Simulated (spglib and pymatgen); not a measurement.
Space group Fm-3m (No. 225); a = b = c = 11.5283 Å, α = β = γ = 90.00°

```json
[
 {"atom": "Cs", "site": "8c", "symmetry": "-43m", "x": "0.2500", "y": "0.2500", "z": "0.2500"},
 {"atom": "Rb", "site": "4b", "symmetry": "m-3m", "x": "0.5000", "y": "0.5000", "z": "0.5000"},
 {"atom": "Er", "site": "4a", "symmetry": "m-3m", "x": "0.0000", "y": "0.0000", "z": "0.0000"},
 {"atom": "Cl", "site": "24e", "symmetry": "4m.m", "x": "0.0000", "y": "0.0000", "z": "0.2270"}
]
```

Task: What layers does a cut along (211) meet, and what is the surface unit cell?

Result: Surface mesh 8.152 Å × 19.968 Å, angle 90.0°, area 162.77 Å². The stacking repeats (up to a lateral shift) every 2.353 Å. Layers (atoms within 0.1 Å grouped), per mesh:

```tsv
layer	height (Å)	atoms	formal charge	gap to next (Å)
1	0.00	Cl	-1	0.22
2	0.22	Er Rb Cs2	+6	0.22
3	0.43	Cl	-1	0.85
4	1.28	Cl2	-2	0.22
5	1.50	Cl2	-2	0.85
```

With formal charges Cs +1, Rb +1, Er +3, Cl -1: the layers are charged, but a repeat unit that starts at layer 5 has no dipole, Tasker type II (non-polar for that cut).

Structure: Materials Project mp-1112127, relaxed with DFT. Analysis: spglib and pymatgen, 0.01 Å.
